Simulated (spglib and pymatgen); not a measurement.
A powder of HoB2Rh3 is hexagonal.

Simulated powder pattern, Co Kα, λ = 1.79026 Å (kinematic, ideal powder, no thermal factors, no anomalous dispersion; the 18 strongest lines at most, above 1 %, up to 2θ = 90°):

```
2θ (°)  I/Imax (%)
------  ----------
22.25          5.2
33.08          6.9
39.04          3.7
40.23           85
45.39          100
52.08           49
57.31           11
61.39          1.1
69.41           10
71.53           33
80.33           14
83.87           19
86.91           33
```

**Question.** Index the lines and give the lattice centring and cell parameters.

**Answer.** Centring P, a = 5.358 Å, b = 5.358 Å, c = 3.144 Å, α = 90.00°, β = 90.00°, γ = 120.00°. Lines: 22.25° (1 0 -1 0), 33.08° (0001), 39.04° (1 1 -2 0), 40.23° (1 0 -1 1), 45.39° (2 0 -2 0), 52.08° (1 1 -2 1), 57.31° (2 0 -2 1), 61.39° (2 1 -3 0), 69.41° (0002), 71.53° (2 1 -3 1), 80.33° (3 0 -3 1), 83.87° (2 2 -4 0), 86.91° (2 0 -2 2). The structure behind the pattern has space group P6/mmm (No. 191); the lines alone need not fix it.

Structure: Materials Project mp-1025027, relaxed with DFT. (spglib and pymatgen; tolerance 0.01 Å.)
